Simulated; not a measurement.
## The gap of Na2SrPbBr6 (perovskite-derived) (P4/mmm): a ladder of methods and an error budget

The study climbs from cheap functionals to G0W0 on Na2SrPbBr6 (perovskite-derived) (P4/mmm) and then asks what each convergence step is worth.

Method: density functionals, hybrids, G0W0, plane waves, PAW.

## (1) The starting structure

Symmetry: P4/mmm, No. 123, tetragonal system. Conventional cell: a = 6.000 Å, b = 6.000 Å, c = 12.001 Å, α = 90.00°, β = 90.00°, γ = 90.00°. Nearest to Na lie 12 Br at 4.24 Å. Nearest to Sr lie 6 Br at 3.00 Å. Nearest to Pb lie 6 Br at 3.00 Å. Nearest to Br lie 1 Sr at 3.00 Å and 1 Pb at 3.00 Å. Nearest to Br lie 2 Sr at 3.00 Å. Nearest to Br lie 2 Pb at 3.00 Å. It derives from NaSrBr3. Farther neighbours and most contacts between anions are not listed.

The start is a generated structure, not a measured one. Spin-orbit coupling is left out unless a step names it. The default PAW set here is soft_2. Its files were made with PBE.

## (2) Relaxing the structure

A relaxation at this level of theory: leftover forces would pass straight into the levels.

This step: DFT, PBE-D3(BJ), plane waves, PAW.

input.yaml

```yaml
crystal:
  lattice:
    - [6.0004612777, 0.0, 0.0]
    - [0.0, 6.0004612777, 0.0]
    - [0.0, 0.0, 12.0009225554]
  atoms:
    - { symbol: Na, position: [0.0, 0.0, 0.75] }
    - { symbol: Na, position: [0.0, 0.0, 0.25] }
    - { symbol: Sr, position: [0.5, 0.5, 0.0] }
    - { symbol: Pb, position: [0.5, 0.5, 0.5] }
    - { symbol: Br, position: [0.5, 0.5, 0.75] }
    - { symbol: Br, position: [0.5, 0.5, 0.25] }
    - { symbol: Br, position: [0.5, 0.0, 0.0] }
    - { symbol: Br, position: [0.5, 0.0, 0.5] }
    - { symbol: Br, position: [0.0, 0.5, 0.0] }
    - { symbol: Br, position: [0.0, 0.5, 0.5] }
kpoints:
  mp_grid: { grid: [4, 4, 2] }
hamiltonian:
  xc: pbe
  dispersion: d3bj
scf:
  occupations: { method: fermi_dirac, width: 0.02 }
relax:
  f_tol: 0.01
  max_steps: 100
  cell: {}
output:
  write_density: true
  write_potential: true
  elf: true
  volumetric_format: npy
```

The run is started by

```sh
dft run input.yaml --threads 4 --pin off --max-ram 17510MiB --backend cpu --events-out ev --progress --plain --runs-dir out
```

Numbers of over 12 decimals in the logs are rounded to 6 here.

What it wrote:

```text
Engine: dft, aarch64-unknown-linux-gnu
Pseudopotentials: kind: paw
Pseudopotential: Na, paw, valence charge 9, recommended cutoff 420 eV (normal), Na.paw
Pseudopotential: Sr, paw, valence charge 10, recommended cutoff 420 eV (normal), Sr.paw
Pseudopotential: Pb, paw, valence charge 14, recommended cutoff 420 eV (normal), Pb.paw
Pseudopotential: Br, paw, valence charge 7, recommended cutoff 420 eV (normal), Br.paw
Functional definition: PBE
  parameter kappa = 0.804
  parameter beta = 0.066725
  exchange = pbe_x(kappa = kappa, mu = beta*pi^2/3)
  correlation = pbe_c(beta = beta)
Crystal: 10 atoms, lattice volume = 432.100 Å³
Basis set: ecut = 420 eV, 8389 PW (Γ), exchange–correlation on 90×90×162 points (8 copies of the dense FFT grid, shifted against one another)
Bands: 52, of which v1, the nominal top of the filled ones, is band 42 counted from 1 (41 counted from 0)
Symmetry: 16 space group operations
Space group: P4/mmm (ITA 123), of the structure as read, at distance tolerance 7.6e-5 Å
k-points: 12 of 32
Non-local potential: Na, projectors of the file, l = 0: 3, l = 1: 2, l = 2: 1
Non-local potential: Sr, projectors of the file, l = 0: 3, l = 1: 2, l = 2: 2
Non-local potential: Pb, projectors of the file, l = 0: 2, l = 1: 2, l = 2: 2, l = 3: 2
Non-local potential: Br, projectors of the file, l = 0: 2, l = 1: 2, l = 2: 2
PAW form: soft (Blöchl's): semilocal exchange-correlation on the pseudo side does not see the compensation charge
PAW one-centre angular grid: Na, 110 points (default); XC on 64 Gauss nodes
PAW one-centre angular grid: Sr, 110 points (default); XC on 64 Gauss nodes
PAW one-centre angular grid: Pb, 590 points (default); XC on 64 Gauss nodes
PAW one-centre angular grid: Br, 110 points (default); XC on 64 Gauss nodes
Initial density: superposition of atomic densities (neutral atoms: chi_scale 0, normalization atom), corrected by the library's trained network
Initial wavefunctions: pseudopotential atomic-orbital guess
Functional: x = pbe(κ = 0.804, μ = 0.219515), c = pbe(β = 0.066725)
SCF iter   1: F=—  HF=-35137.849777 eV  |F-HF|=—  |Δ(HF+E_count)|=         —  Δρ=5.05e-4  dr2=2.32e-3  ethr=1.77e-3  ⟨swp⟩=11.6  Hψ=3367  notcnv=0
preconditioner: auto → Resta (q_TF=auto, 2.077 Å⁻¹)  ε∞=2.5  [insulator: Δε(μ)=2.048 eV  Ē_g=11.997 eV  σ=0.020 eV  W_gap=1.00  n_scr=54 (ndim 8)  ℏωp=14.5 eV  f_vac=0.232  D(μ)=0.00/eV (n_scr^D=0)  ε∞_Penn≈2.5]
SCF iter   2: F=—  HF=-35137.853146 eV  |F-HF|=—  |Δ(HF+E_count)|=   3.37e-3  Δρ=2.73e-4  dr2=8.64e-4  ethr=2.76e-6  ⟨swp⟩=3.0  Hψ=1548  notcnv=0  defer=56
SCF iter   3: F=—  HF=-35137.853907 eV  |F-HF|=—  |Δ(HF+E_count)|=   7.61e-4  Δρ=1.21e-4  dr2=1.42e-4  ethr=1.03e-6  ⟨swp⟩=2.2  Hψ=1018  notcnv=0  defer=56
[...]
SCF converged after 6 iterations
Free energy (F): -35137.864080 eV
Harris-Foulkes:  -35137.864080 eV  (|F-HF|=2.91e-10)
Internal energy: -35137.864080 eV  (E = F + TS)
E sigma→0 (E₀):  -35137.864080 eV
Fermi energy:    2.334623 eV
--- Per-component energies (eV) ---
  E_band       = -972.608866
  E_kinetic    = 1570.583456
  E_local      = -7285.955989  (includes V_loc(G=0)·N_el)
  E_nonlocal   = 1202.614311
  E_hartree    = 2537.739738
  E_xc         = -2059.137261
  E_vxc        = -1015.537799  (∫ρ·V_xc dr)
  E_paw        = -27103.338229  (= ΣΔE_a)
  E_vpaw       = -519.792275  (= ΣTr[D̂ρ^β])
  E_aug_tail   = -0.000040  (compensation charges beyond the density's cutoff)
  E_ewald      = -3998.474943
  E_disp       = -1.895123  (pairwise vdW)
  E_smearing   = -0.000000  (= −TS)
  E_closure    = 0.000000  (closes the sum)
  Σ components = -35137.864080   (vs F -35137.864080, Δ=0.00e0)
--- Forces (eV/Å), atoms counted from 1 ---
  atom   1  Na     0.00000000     0.00000000     0.00378592
  atom   2  Na     0.00000000     0.00000000    -0.00378592
  atom   3  Sr     0.00000000    -0.00000000     0.00000000
  atom   4  Pb     0.00000000    -0.00000000     0.00000000
  atom   5  Br     0.00000000     0.00000000     0.00521174
  atom   6  Br     0.00000000     0.00000000    -0.00521174
  atom   7  Br     0.00000000     0.00000000     0.00000000
  atom   8  Br     0.00000000     0.00000000     0.00000000
  atom   9  Br     0.00000000     0.00000000     0.00000000
  atom  10  Br     0.00000000     0.00000000     0.00000000
  max |Σ_I F_I| component: 9.78e-29 eV/Å
--- Stress (GPa, compression-positive) ---
        0.004481       0.000000       0.000000
        0.000000       0.004481       0.000000
        0.000000       0.000000       0.008595
  P = ⅓ Tr σ = 0.0059 GPa (0.059 kbar)
--- Band table (eV; the first three rows and the last of 12) ---
  k-point 0: bands = [... 38 lower, -0.0171, 0.0077, 0.1796, 0.1796, 3.4036, 4.5396, 5.5347, 5.7434, ... 6 higher]
  k-point 1: bands = [... 38 lower, -0.0011, 0.1756, 0.1756, 0.2156, 3.8141, 3.8477, 5.1963, 5.8377, ... 6 higher]
  k-point 2: bands = [... 38 lower, -0.0263, -0.0003, 0.0706, 0.1907, 3.8449, 4.6385, 5.4909, 5.5270, ... 6 higher]
  k-point 11: bands = [... 38 lower, 0.1731, 0.2333, 0.4874, 1.2652, 3.6188, 3.6188, 4.4037, 4.4525, ... 6 higher]
--- Relaxed structure (3 steps of the walk, 3 accepted, 1 SCFs on fresh bases) ---
  F+E_penalty+E_count = -35137.86407996 eV   max|allowed force component| = 5.212e-3 eV/Å   (the final SCF, on the basis selected at the relaxed cell)
  cell:  # Å, volume = 433.0321 Å³
    - [6.001489, 0.0, 0.0]
    - [0.0, 6.001489, 0.0]
    - [0.0, 0.0, 12.022701]
  atoms:
    - { symbol: Na, position: [0, 0, 0.741775] }
    - { symbol: Na, position: [0, 0, 0.258225] }
    - { symbol: Sr, position: [0.5, 0.5, 0] }
    - { symbol: Pb, position: [0.5, 0.5, 0.5] }
    - { symbol: Br, position: [0.5, 0.5, 0.748791] }
    - { symbol: Br, position: [0.5, 0.5, 0.251209] }
    - { symbol: Br, position: [0.5, 0, 0] }
    - { symbol: Br, position: [0.5, 0, 0.5] }
    - { symbol: Br, position: [0, 0.5, 0] }
    - { symbol: Br, position: [0, 0.5, 0.5] }
```

Elapsed: 18 s, on 4 threads of Arm Neoverse V2, shared host; peak memory 0.99 GiB.

Step by step:

| step | energy less that of the first step (eV) | largest force component (eV/Å) | pressure (GPa) | volume (Å³) |
| --- | --- | --- | --- | --- |
| 1 | 0.0000 | 0.0994 | 0.00 | 432.10 |
| 2 | -0.0055 | 0.0656 | 0.01 | 432.15 |
| 3 | -0.0098 | 0.0052 | 0.01 | 433.03 |
| 4* | -0.0099 | 0.0052 | 0.01 | 433.03 |

Relaxation steps marked * repeat the geometry before them on a plane-wave basis chosen anew for their cell, so energy and pressure can jump there.

The run keeps the 16 symmetry operations that it works with, so distortions that break them were not tested.

| conventional cell, symmetrised | before | after | change |
| --- | --- | --- | --- |
| a (Å) | 6.000 | 6.001 | +0.0 % |
| b (Å) | 6.000 | 6.001 | +0.0 % |
| c (Å) | 12.001 | 12.023 | +0.2 % |
| volume (Å³/atom) | 43.21 | 43.30 | +0.2 % |

The atoms that moved most (Å, as changes of fractional coordinates times the final cell):

| atom | dx | dy | dz | length |
| --- | --- | --- | --- | --- |
| Na2 | 0.000 | 0.000 | 0.099 | 0.099 |
| Na1 | 0.000 | 0.000 | -0.099 | 0.099 |
| Br6 | 0.000 | 0.000 | 0.015 | 0.015 |
| Br5 | 0.000 | 0.000 | -0.015 | 0.015 |

## (3) PBE bands

Levels along a band path, at the cheap level, show where the edges lie and whether the meshes to come will hold them.

This step: DFT, PBE, plane waves, PAW.

input.yaml

```yaml
crystal:
  lattice:
    - [6.0014894859, 0.0, 0.0]
    - [0.0, 6.0014894859, 0.0]
    - [0.0, 0.0, 12.0227007023]
  atoms:
    - { symbol: Na, position: [0.0, 0.0, 0.7417748543] }
    - { symbol: Na, position: [0.0, 0.0, 0.2582251457] }
    - { symbol: Sr, position: [0.5, 0.5, 0.0] }
    - { symbol: Pb, position: [0.5, 0.5, 0.5] }
    - { symbol: Br, position: [0.5, 0.5, 0.7487910203] }
    - { symbol: Br, position: [0.5, 0.5, 0.2512089797] }
    - { symbol: Br, position: [0.5, 0.0, 0.0] }
    - { symbol: Br, position: [0.5, 0.0, 0.5] }
    - { symbol: Br, position: [0.0, 0.5, 0.0] }
    - { symbol: Br, position: [0.0, 0.5, 0.5] }
kpoints:
  mp_grid: { grid: [4, 4, 2] }
  band_path:
    path:
      - [[0.0, 0.0, 0.0], [0.0, 0.5, 0.0], [0.5, 0.5, 0.0], [0.0, 0.0, 0.0], [0.0, 0.0, 0.5], [0.0, 0.5, 0.5], [0.5, 0.5, 0.5], [0.0, 0.0, 0.5]]
      - [[0.0, 0.5, 0.0], [0.0, 0.5, 0.5]]
      - [[0.5, 0.5, 0.0], [0.5, 0.5, 0.5]]
    npoints: 10
hamiltonian:
  xc: pbe
scf:
  occupations: { method: fermi_dirac, width: 0.02 }
  n_extra_bands: 7
output:
  eigenvalues: true
  forces: true
  stress: true
  write_density: true
  write_potential: true
  elf: true
  volumetric_format: npy
```

What it wrote:

```text
[...]
Crystal: 10 atoms, lattice volume = 433.032 Å³
Basis set: ecut = 420 eV, 8389 PW (Γ), exchange–correlation on 90×90×162 points (8 copies of the dense FFT grid, shifted against one another)
Bands: 49, of which v1, the nominal top of the filled ones, is band 42 counted from 1 (41 counted from 0)
Symmetry: 16 space group operations
[...]
k-points: 12 of 32
[...]
SCF iter   1: F=—  HF=-35135.964659 eV  |F-HF|=—  |Δ(HF+E_count)|=         —  Δρ=4.85e-4  dr2=2.12e-3  ethr=1.77e-3  ⟨swp⟩=12.8  Hψ=3109  notcnv=0  defer=1
[...]
SCF iter   6: F=-35135.968957 eV  HF=-35135.968957 eV  |F-HF|=1.24e-8  |Δ(HF+E_count)|=   3.03e-7  Δρ=4.92e-6  dr2=7.71e-8  ethr=1.19e-10  ⟨swp⟩=17.2  Hψ=5596  notcnv=0
SCF 1 converged in 6 iterations: F = -35135.968957 eV  dr2 = 7.71e-8
[...]
NSCF: frozen V_eff on 93 k-points
SCF converged after 6 iterations
Free energy (F): -35135.968957 eV
[...]
Internal energy: -35135.968957 eV  (E = F + TS)
E sigma→0 (E₀):  -35135.968957 eV
Fermi energy:    2.334557 eV
[...]
--- Forces (eV/Å), atoms counted from 1 ---
  atom   1  Na     0.00000000     0.00000000    -0.00306169
  atom   2  Na     0.00000000     0.00000000     0.00306169
  atom   3  Sr     0.00000000    -0.00000000     0.00000000
  atom   4  Pb     0.00000000    -0.00000000     0.00000000
  atom   5  Br     0.00000000     0.00000000     0.00253250
  atom   6  Br     0.00000000     0.00000000    -0.00253250
  atom   7  Br     0.00000000     0.00000000     0.00000000
  atom   8  Br     0.00000000    -0.00000000     0.00000000
  atom   9  Br     0.00000000     0.00000000     0.00000000
  atom  10  Br     0.00000000     0.00000000     0.00000000
  max |Σ_I F_I| component: 6.71e-29 eV/Å
--- Stress (GPa, compression-positive) ---
       -0.359184       0.000000       0.000000
        0.000000      -0.359184       0.000000
        0.000000       0.000000      -0.366520
  P = ⅓ Tr σ = -0.3616 GPa (-3.616 kbar)
--- Band table (eV; the first three rows and the last of 12) ---
  k-point 0: bands = [... 38 lower, -0.0171, 0.0078, 0.1797, 0.1797, 3.4036, 4.5396, 5.5347, 5.7433, ... 3 higher]
  k-point 1: bands = [... 38 lower, -0.0010, 0.1757, 0.1757, 0.2156, 3.8140, 3.8477, 5.1963, 5.8378, ... 3 higher]
  k-point 2: bands = [... 38 lower, -0.0263, -0.0003, 0.0707, 0.1907, 3.8448, 4.6385, 5.4908, 5.5269, ... 3 higher]
  k-point 11: bands = [... 38 lower, 0.1731, 0.2332, 0.4875, 1.2651, 3.6188, 3.6188, 4.4036, 4.4525, ... 3 higher]
```

Run time: 16 s. Hardware: 4 threads; peak memory 1.5 GiB; 62 s of CPU time.

In the SCF lines HF is the Harris–Foulkes energy and dr2 the Hartree energy of the density residual, in eV; the loop may stop once dr2 is under the threshold and the program's other checks hold. Hψ counts applications of the Hamiltonian.

This step gave:

```
pressure             : -0.3616 GPa
filled bands         : 42
gap                  : 2.138 eV
valence top at       : A
conduction bottom at : Γ
least direct gap     : 2.354 eV
```

The gap is indirect, with the least direct gap 0.22 eV higher.

The electronic bands at the labelled points (eV, zero at the top of the highest nominally filled band):

| point | band 39 | band 40 | band 41 | band 42 | band 43 | band 44 | band 45 | band 46 |
| --- | --- | --- | --- | --- | --- | --- | --- | --- |
| Γ | -1.28 | -1.26 | -1.09 | -1.09 | 2.14 | 3.27 | 4.27 | 4.48 |
| halfway | -1.29 | -1.27 | -1.19 | -1.07 | 2.58 | 3.37 | 4.23 | 4.26 |
| X | -1.28 | -1.24 | -0.90 | -0.72 | 2.79 | 3.28 | 3.49 | 4.00 |
| halfway | -1.10 | -0.97 | -0.90 | -0.57 | 2.57 | 3.16 | 3.38 | 3.78 |
| M | -0.90 | -0.90 | -0.78 | -0.07 | 2.35 | 2.35 | 2.90 | 3.49 |
| halfway | -1.15 | -1.15 | -1.04 | -1.04 | 2.91 | 3.28 | 3.98 | 4.09 |
| Γ | -1.28 | -1.26 | -1.09 | -1.09 | 2.14 | 3.27 | 4.27 | 4.48 |
| halfway | -1.26 | -1.17 | -1.09 | -1.09 | 2.25 | 3.00 | 4.17 | 4.57 |
| Z | -1.27 | -1.09 | -1.09 | -1.05 | 2.55 | 2.58 | 3.93 | 4.57 |
| halfway | -1.22 | -1.20 | -1.10 | -1.00 | 2.87 | 2.91 | 3.76 | 4.29 |
| R | -1.30 | -1.13 | -1.06 | -0.58 | 2.79 | 3.36 | 3.40 | 3.52 |
| halfway | -1.10 | -1.06 | -0.96 | -0.48 | 2.57 | 3.27 | 3.28 | 3.38 |
| A | -1.09 | -1.03 | -0.78 | 0.00 | 2.35 | 2.35 | 3.14 | 3.19 |
| halfway | -1.14 | -1.08 | -1.04 | -0.98 | 3.06 | 3.08 | 3.58 | 4.05 |
| Z | -1.27 | -1.09 | -1.09 | -1.05 | 2.55 | 2.58 | 3.93 | 4.57 |
| jump to X | -1.28 | -1.24 | -0.90 | -0.72 | 2.79 | 3.28 | 3.49 | 4.00 |
| halfway | -1.28 | -1.27 | -0.95 | -0.65 | 2.79 | 3.30 | 3.46 | 3.73 |
| R | -1.30 | -1.13 | -1.06 | -0.58 | 2.79 | 3.36 | 3.40 | 3.52 |
| jump to M | -0.90 | -0.90 | -0.78 | -0.07 | 2.35 | 2.35 | 2.90 | 3.49 |
| halfway | -0.96 | -0.96 | -0.78 | -0.04 | 2.35 | 2.35 | 2.97 | 3.39 |
| A | -1.09 | -1.03 | -0.78 | 0.00 | 2.35 | 2.35 | 3.14 | 3.19 |

ELF in the ac plane at fractional y = 0.500, with atoms of Sr and Pb and Br within 0.2 Å of it. It is the smooth field of the valence electrons, not physical close to the nuclei.

Ten even steps from '_' (0.00) to '@' (0.87), each cell a mean:
```
::**@@%%::::@@%%**##@@**..++@@@@==
@@@@@@**..__==##%%%%**::__==%%@@@@
%%##++::______..::....____..==**%%
--::..__..==**########++::____..--
______..++%%@@@@##%%@@@@##--______
______--##@@@@==__..%%@@%%++..____
______::**@@@@**::--%%@@%%++..____
..______--**%%@@@@@@@@%%++..______
**==::____..--==++++==::..__..--++
@@@@##--__..::------::..__..++%%@@
%%@@@@**::::====----==--..--%%@@%%
__==@@##----==..____--==::++@@##..
::**@@##::--==::__..--==::==%%%%--
@@@@%%++..::--========--..--##@@@@
%%##++::____..::::::::..____--**%%
--::____..--**######**++::____..--
______..==%%@@@@##%%@@@@##--______
______--##@@@@==__..##@@%%++..____
______::**@@@@**::--%%@@%%++..____
..______--##@@@@@@@@@@%%++..______
**==::____..--==++++==--..__..--++
@@@@##==..__..::----::____::**%%@@
##@@@@##::..##@@@@@@%%==__==@@@@%%
__==@@%%::--@@%%--==@@##..++@@%%..
```
Columns run along a (6.0 Å), rows up along c (12.0 Å). Atoms in or near the plane, at fractional coordinates: Sr at (0.50, 0.00), Pb at (0.50, 0.50), Br at (0.50, 0.75), Br at (0.50, 0.25), Br at (0.00, 0.00), Br at (0.00, 0.50).

Valence density in the ac plane at fractional y = 0.500, with atoms of Sr and Pb and Br within 0.2 Å of it. It is the smooth field of the valence electrons, not physical close to the nuclei.

Ten steps, logarithmic in the rise over the least value, from '0' (0.0 e/Å³) to '9' (7.8 e/Å³), each cell a mean:
```
55532257776422455
54321135554211345
22110012221100122
00000123333210000
00001245555320000
00001355445421000
00001355555421000
00001234554310000
11000122332100001
33211123433111123
55432246775322355
35532368997533454
55532368997422455
54321235654211345
22110112332100122
00000123433210000
00001245555320000
00001355445421000
00001355555421000
00001234554310000
11000112322100011
33210012332101123
55431246765312355
35542367777423454
```
Columns run along a (6.0 Å), rows up along c (12.0 Å). Atoms in or near the plane, at fractional coordinates: Sr at (0.50, 0.00), Pb at (0.50, 0.50), Br at (0.50, 0.75), Br at (0.50, 0.25), Br at (0.00, 0.00), Br at (0.00, 0.50).

## (4) PBE+SOC

Spin-orbit coupling can split or shift the edges; a non-collinear run measures by how much.

This step: DFT, PBE with spin-orbit coupling, plane waves, PAW.

input.yaml, the sections that differ from step 3:

```yaml
kpoints:
  mp_grid: { grid: [4, 4, 2] }
  band_path:
    path:
      - [0.0, 0.0, 0.0]
      - [0.0, 0.5, 0.0]
      - [0.5, 0.5, 0.0]
      - [0.0, 0.0, 0.5]
      - [0.0, 0.5, 0.5]
      - [0.5, 0.5, 0.5]
    npoints: 1
scf:
  occupations: { method: fixed }
  n_extra_bands: 14
magnetization:
  noncollinear: true
  spin_orbit: true
output:
  eigenvalues: true
  forces: true
  stress: true
# crystal, hamiltonian: as in step 3
```

What it wrote:

```text
[...]
non-collinear run that drives no moment, with spin-orbit: no starting moment large enough to seed its density (crystal.atoms[].spin), no starting occupations that ask for one, no magnetisation constraint and no magnetic field, so the semilocal B_xc is pinned to zero
Crystal: 10 atoms, lattice volume = 433.032 Å³
[...]
k-point 0: bands = [... 80 lower, 0.1825, 0.1825, 0.3301, 0.3301, 3.3968, 3.3968, 4.5311, 4.5311, ... 10 higher]
  k-point 1: bands = [... 80 lower, 0.3233, 0.3233, 0.3255, 0.3255, 3.8096, 3.8096, 3.8373, 3.8373, ... 10 higher]
  k-point 2: bands = [... 80 lower, 0.1670, 0.1670, 0.2411, 0.2411, 3.8381, 3.8381, 4.6307, 4.6307, ... 10 higher]
  k-point 11: bands = [... 80 lower, 0.5192, 0.5192, 1.3327, 1.3327, 2.7396, 2.7396, 4.1178, 4.1178, ... 10 higher]
[key lines of the parts left out:]
SCF converged after 11 iterations
Magnetization: |M| = 0.0000 μB,  M = (+0.0000, +0.0000, +0.0000) μB
Free energy (F): -35177.222201 eV
Fermi energy:    1.332714 eV
P = ⅓ Tr σ = -0.3786 GPa (-3.786 kbar)
```

Elapsed: 66 s, on 4 threads; peak memory 2.7 GiB; 4.1 min of CPU time.

Numbers from this step:

```
pressure             : -0.3786 GPa
gap                  : 1.407 eV
valence top at       : A
conduction bottom at : A
least direct gap     : 1.407 eV
```

The gap stands −0.73 eV against PBE, and the conduction bottom moves to (0.500, 0.500, 0.500).

## (5) r2SCAN

The meta-GGA depends on the orbitals through the kinetic-energy density, which usually opens the gap somewhat.

This step: DFT, r2SCAN, plane waves, PAW.

input.yaml: that of step 4 with these lines changed.

```diff
@@ -28,9 +28,6 @@
 hamiltonian:
-  xc: pbe
+  xc: r2scan
 scf:
   occupations: { method: fixed }
-  n_extra_bands: 14
-magnetization:
-  noncollinear: true
-  spin_orbit: true
+  n_extra_bands: 7
 output:
```

What it wrote:

```text
[...]
Crystal: 10 atoms, lattice volume = 433.032 Å³
Basis set: ecut = 500 eV, 10943 PW (Γ), exchange–correlation on 180×180×360 points (64 copies of the dense FFT grid, shifted against one another)
Bands: 49, of which v1, the nominal top of the filled ones, is band 42 counted from 1 (41 counted from 0)
Symmetry: 16 space group operations
[...]
k-points: 12 of 32
[...]
k-point 0: bands = [... 38 lower, -0.3987, -0.3746, -0.1993, -0.1993, 3.7731, 5.0101, 5.7849, 5.9223, ... 3 higher]
  k-point 1: bands = [... 38 lower, -0.3828, -0.2033, -0.2033, -0.1364, 4.1973, 4.2251, 5.4227, 6.0567, ... 3 higher]
  k-point 2: bands = [... 38 lower, -0.4082, -0.3408, -0.3081, -0.1871, 4.2275, 5.1352, 5.6725, 5.7067, ... 3 higher]
  k-point 11: bands = [... 38 lower, -0.1978, -0.1475, 0.1146, 1.0054, 3.7547, 3.7547, 4.6903, 4.9015, ... 3 higher]
[key lines of the parts left out:]
SCF converged after 7 iterations
Free energy (F): -35225.549266 eV
Fermi energy:    1.005381 eV
P = ⅓ Tr σ = -0.7332 GPa (-7.332 kbar)
```

Wall time 12 s (4 threads); peak memory 1.7 GiB; 45 s of CPU time.

Numbers from this step:

* pressure: -0.7332 GPa
* gap: 2.747 eV
* valence top at: A
* conduction bottom at: M
* least direct gap: 2.749 eV

The gap stands +0.61 eV against PBE, and the conduction bottom moves to (0.500, 0.500, 0.000).

(Continued in part 2 of 2.)

[Paths, hosts, dates, memory and timing lines, banners, echoed tables and standing remarks are left out of the program output.]

[Logs are printed without paths, hosts, clocks, repeated set-up lines and the standing remarks that a program may print on its own settings, such as how far it seeks lower states.]

[Runs of the session that timed out or met a known fault of the program may be left out.]

[Cells called generated may have been cut or substituted from an entry of the Crystallography Open Database or the Materials Project.]

[Hosts, paths, dates, database ids (printed as entryN), source tags and the programs' standing remarks are cut or masked in the printed files.]
